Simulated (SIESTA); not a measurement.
# Several settings converged on Tc (P-3m1, 2 atoms in the cell)

```
Tc
1.0
    1.36315    -2.36104     0.00000
    1.36315     2.36104     0.00000
    0.00000     0.00000     4.36805
Tc
2
Direct
  0.33333   0.66667   0.26145
  0.66667   0.33333   0.75000
```

Base method: SIESTA 5.4.2 with GGA PBEsol, numerical atomic orbitals DZP, PseudoDojo PBEsol standard norm-conserving potentials (rewritten from UPF to PSML).

Base settings: XC.functional = GGA; XC.authors = PBEsol; potentials = PseudoDojo PBEsol standard; PAO.BasisSize = DZP; PAO.EnergyShift = 0.01 Ry; MeshCutoff = 300 Ry; kgrid.MonkhorstPack = 6 6 4; OccupationFunction = MP; OccupationMPOrder = 0; ElectronicTemperature = 0.1 eV.

Core times come from one kind of shared machine, to one figure; runs under 30 s give none.

**The k-point mesh at a smearing width of 0.05 eV**

In this ladder: ElectronicTemperature = 0.05 eV.

The second cell is the first with its lattice scaled by 0.98.

```tsv
kgrid.MonkhorstPack	free energy less the last step's (meV/atom)	energy of the compressed cell less the first (meV/atom)	pressure (GPa)	largest difference of a force vector from the last step's (eV/Å)	core time / last (rough)
5 5 3	-65.39	41.40	-3.08	0.261	–
6 6 3	-3.75	46.05	-2.15	0.187	–
9 9 5	4.33	47.82	-1.85	0.019	–
10 10 6	2.98	47.62	-1.85	0.085	0.3
12 12 7	2.55	46.20	-2.08	0.006	–
15 15 8	1.72	46.60	-2.06	0.050	0.5
18 18 10	-1.14	46.49	-2.08	0.020	0.7
22 22 12	0.00	46.66	-2.03	0.000	1
```

Coarsest kgrid.MonkhorstPack that holds the pressure within 0.5 GPa of the last step, with all finer ones: 6 6 3; the step before is off by 1.1 GPa.

Coarsest kgrid.MonkhorstPack that holds the energy of the compressed cell less the first within 0.5 meV/atom of the last step, with all finer ones: 12 12 7; the step before is off by 0.97 meV/atom.

Coarsest kgrid.MonkhorstPack that holds the forces within 0.01 eV/Å: not settled: the last two steps still differ by 0.020 eV/Å, over half the tolerance, so the ladder does not show it.

**The width of Gaussian smearing**

In this ladder: kgrid.MonkhorstPack = 10 10 7.

Narrow widths need finer meshes than wide ones, so the last steps can hold mesh noise.

| ElectronicTemperature | free energy less the last step's (meV/atom) |
|---|---|
| 1 eV | -255.61 |
| 0.5 eV | -63.34 |
| 0.3 eV | -21.76 |
| 0.2 eV | -8.95 |
| 0.1 eV | -1.75 |
| 0.05 eV | 0.00 |

Widest ElectronicTemperature that holds the free energy within 5 meV/atom of the last step, with all finer ones: 0.1 eV; the step before is off by 9.0 meV/atom.

On the base run: the starting cell has typed, rounded lattice constants, without a prior relaxation at this level. Its lattice was rescaled by up to half a per cent. One atom was moved a little off its site on purpose. Spin polarisation is off. Values carry the incompleteness of an atom-centred basis. Without a gap this mesh is coarse (it stands for a supercell whose shortest vector is 16 Å).
